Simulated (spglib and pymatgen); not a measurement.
```cif
data_Fe12O48P12Sr4
_chemical_formula_sum 'Sr4 Fe12 P12 O48'
_space_group_name_H-M_alt 'Imma'
_space_group_IT_number 74
_space_group_name_Hall '-I 2b 2'
_cell_length_a 10.58755
_cell_length_b 13.61539
_cell_length_c 6.61888
_cell_angle_alpha 90.000
_cell_angle_beta 90.000
_cell_angle_gamma 90.000
loop_
_atom_site_label
_atom_site_type_symbol
_atom_site_symmetry_multiplicity
_atom_site_Wyckoff_symbol
_atom_site_fract_x
_atom_site_fract_y
_atom_site_fract_z
_atom_site_occupancy
Sr1 Sr 4 e 0.00000 0.25000 0.39980 1
Fe1 Fe 8 g 0.25000 0.63240 0.25000 1
Fe2 Fe 4 a 0.00000 0.00000 0.00000 1
P1 P 8 g 0.25000 0.07350 0.25000 1
P2 P 4 e 0.00000 0.75000 0.09440 1
O1 O 16 j 0.29030 0.13620 0.06790 1
O2 O 8 h 0.00000 0.15750 0.04140 1
O3 O 16 j 0.13870 0.50080 0.20350 1
O4 O 8 i 0.11620 0.75000 0.23960 1
```

**Question.** How many optical modes are there at Γ, of which symmetry, and which show in IR and Raman spectra?

**Answer.** Point group mmm, 38 atoms in the primitive cell, 114 modes. Γ = 14Ag + 12B1g + 13B2g + 15B3g + 11Au + 18B1u + 15B2u + 16B3u. Acoustic: B1u + B2u + B3u. IR active: 17B1u + 14B2u + 15B3u. Raman active: 14Ag + 12B1g + 13B2g + 15B3g. Silent: 11Au. (Labels as in phonopy's character tables, standard setting.)

**Question.** Which tensor components does the point group allow?

**Answer.** 
- Point group: mmm
- Centre of inversion: yes
- Chiral (Sohncke) group: no
- Spontaneous polarisation: forbidden
- Dielectric tensor: 3 independent; non-zero ε11, ε22, ε33
- Piezoelectric tensor: all zero
- Elastic tensor: 9 independent; non-zero C11, C12, C13, C22, C23, C33, C44, C55, C66

(Cartesian frame: a along x, b in the xy plane; Voigt indices.)

The structure is the DFT-relaxed one (GGA, GGA+U or r2SCAN) of Materials Project entry mp-555399. Worked out with spglib and pymatgen to 0.01 Å.
